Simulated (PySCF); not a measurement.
C2H11FSi3. Atoms are numbered in the order given.

```xyz
17

F     -2.0626     1.8909    -0.0029
C     -1.5080     0.6193     0.2724
Si    -2.3660    -0.6380    -0.8719
Si     0.3852     0.7666     0.0923
C      1.2127    -0.8762     0.5092
Si     3.1010    -0.8770     0.4388
H     -1.7471     0.3638     1.3230
H     -2.0274    -0.3352    -2.2903
H     -3.8415    -0.5645    -0.6846
H     -1.8862    -2.0108    -0.5331
H      0.8598     1.8427     1.0086
H      0.6933     1.1607    -1.3117
H      0.8412    -1.6504    -0.1848
H      0.9036    -1.1850     1.5237
H      3.5638    -0.4985    -0.9283
H      3.6521     0.1070     1.4158
H      3.6400    -2.2293     0.7681
```
Charge 0, spin multiplicity 1.

Coordinates come from a B3LYP-D3(BJ)/def2-SVP optimisation. The structure was generated by enumeration; whether it is a known compound was not checked. The values are those of a single conformer.

Computed with TDA-PBE/def2-SVPD in PySCF 2.14.0.

Vertical excitations. Isolated molecule, no solvent.

| state | energy (eV) | λ (nm) | f | main pairs |
|---|---|---|---|---|
| S1 | 6.05 | 205 | 0.004 | HOMO→LUMO 96 % |
| S2 | 6.36 | 195 | 0.044 | HOMO→LUMO+1 96 % |
| S3 | 6.68 | 186 | 0.029 | HOMO−1→LUMO 85 % |
| S4 | 6.70 | 185 | 0.045 | HOMO→LUMO+2 84 % |
| S5 | 6.95 | 178 | 0.002 | HOMO→LUMO+3 80 % |
| S6 | 7.01 | 177 | 0.009 | HOMO−2→LUMO 56 %, HOMO−1→LUMO+1 28 %, HOMO→LUMO+4 11 % |
| T1 | 5.67 | 219 | 0 | HOMO→LUMO 97 % |
| T2 | 6.11 | 203 | 0 | HOMO→LUMO+1 98 % |
Triplets are in the Tamm–Dancoff approximation.
